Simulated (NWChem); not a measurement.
```
            SMILES           formula  geometry optimised at
-  ---------------  ----------------  ---------------------
A           O[Se]O            H2SeO2          PBE0/def2-SVP
B        C1OC[Se]1           C2H4OSe          PBE0/def2-SVP
C  [Ge]([Cl])[NH2]  GeNH2Cl, singlet    PBE-D3(BJ)/def2-SVP
D              BBr             BH2Br    PBE-D3(BJ)/def2-SVP
```

### Question
Rank by vertical ionisation energy (ΔSCF), lowest first, as NWChem gives it at B3LYP/aug-cc-pVDZ. Flexible species stand in one conformer each, which need not be the lowest.

### Answer
B (8.66 eV), A (9.25 eV), C (9.94 eV), D (10.79 eV)
